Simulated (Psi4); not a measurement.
Here is a job for Psi4.
```
memory 2 GB

molecule {
1 1
  B    -0.00000000   -0.00000000   -0.83000419
  N     0.00000000    0.00000000    0.39090477
  H     0.00000000    0.00000000    1.41368758
}

set basis def2-svp

energy('scf')
print_variables()
```

### Question
What is the computed nuclear repulsion energy (HF/def2-SVP (Psi4))?

### Answer
19.9710 Eh

### Question
Estimate the total energy that HF/def2-SVP returns for this input.

### Answer
-79.1602 Eh
